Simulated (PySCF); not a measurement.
Gas-phase reaction: 5 HOF + 4 H2SiO → 3 SiF(OH)3 + SiH4 + F2

Energies from PySCF (xtb for GFN2), thermal terms from the rigid-rotor harmonic-oscillator model, ideal gas at 1 bar. † marks an energy on the PBE0/def2-TZVP geometry and frequencies; other levels use their own. MP2 freezes the core. 6-31G* has spherical d functions here. All species are closed-shell singlets. H2SiO, SiF(OH)3: computed as isolated molecules; such fragments, hydroxides, amides, oligomers or adducts are transient or little studied in the gas. MP2 isn't extrapolated to the basis-set limit.

| level | ΔH°(298 K), kJ |
|---|---|
| BLYP/def2-TZVP† | [?] |
| GFN2-xTB | -2164 |
| HF/6-31G* | [?] |
| HF/def2-TZVP† | -3550 |
| M06-2X/def2-TZVP† | -3460 |
| MP2/def2-SVP† | [?] |

Problem. What belongs in the gaps?

Solution. 
- BLYP/def2-TZVP†, ΔH°(298 K), kJ: -2987
- HF/6-31G*, ΔH°(298 K), kJ: -3410
- MP2/def2-SVP†, ΔH°(298 K), kJ: -3276
